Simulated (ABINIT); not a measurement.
ABINIT is run on Li3SbS4 (P-43m, 8 atoms in the cell), and the run fails. The aim is a self-consistent single point with DFT, LDA (PW92), plane waves, norm-conserving pseudopotentials (PseudoDojo nc-sr-04 LDA standard).

Cell that was meant: a = 6.1621 Å, b = 6.1621 Å, c = 6.1621 Å, α = 90.00°, β = 90.00°, γ = 90.00°.

Part of the input:

```
kptopt 1
ngkpt 3 3 3
nshiftk 1
kshift 0 0 0
nstep 60
tolvrs 1.0e-12
prtwf 0
```

Output (repeated stretches shortened):

```
           tolvrs      1.00000000E-12
           tsmear      1.83746627E-03 Hartree
            typat      1  1  1  2  3  3  3  3
             xred      0.0000000000E+00  0.0000000000E+00  5.0000000000E-01
                       5.0000000000E-01  0.0000000000E+00  0.0000000000E+00
                       0.0000000000E+00  5.0000000000E-01  0.0000000000E+00
                       0.0000000000E+00  0.0000000000E+00  0.0000000000E+00
                       2.2034000122E-01  2.2034000122E-01  2.2034000122E-01
                       2.2034000122E-01  7.7965999878E-01  7.7965999878E-01
                       7.7965999878E-01  7.7965999878E-01  2.2034000122E-01
                       7.7965999878E-01  2.2034000122E-01  7.7965999878E-01
            znucl        3.00000   51.00000   16.00000

--- !ERROR
src_file: m_parser.F90
src_line: 3780
mpi_rank: 0
message: |
    Found token: `KSHIFT` in the input file.
    This name is not one of the registered input variable names (see https://docs.abinit.org/).
    Action: check your input file. Perhaps you mistyped the input variable,
    or specified "img", although this was not permitted for this input variable.
...

 abinit_abort: decision taken to exit. Check above messages for more info
Abort(13) on node 0 (rank 0 in comm 0): application called MPI_Abort(MPI_COMM_WORLD, 13) - process 0

--- !ERROR
src_file: m_parser.F90
src_line: 3780
mpi_rank: 0
message: |
    Found token: `KSHIFT` in the input file.
    This name is not one of the registered input variable names (see https://docs.abinit.org/).
    Action: check your input file. Perhaps you mistyped the input variable,
    or specified "img", although this was not permitted for this input variable.
...
```

Question: From the messages shown, name the fault and mend the input.

Answer: The fault is a keyword that the program does not know. The program does not know a key of this name. To fix it, use the program's own name for the key. The program stopped before any SCF iteration.

An input that runs soundly differs in these lines (not the only fix; some lines may just follow from the change or write a value another way):
```diff
-kshift 0 0 0
+shiftk 0 0 0
```

With that input, the run converged in 15 iterations: free energy E − TS -4258.41 eV; top of the valence band (on the code's own zero) -1.06 eV; gap on the k-point mesh 2.49 eV; pressure -1.88 GPa; largest force (vector length) 0.432 eV/Å (DFT, LDA (PW92), plane waves, norm-conserving pseudopotentials (PseudoDojo nc-sr-04 LDA standard)).

On the sound input: the starting cell comes from a database of computed structures (which also holds hypothetical and non-ambient phases and stackings), without a prior relaxation at this level. Spin-orbit coupling is off.
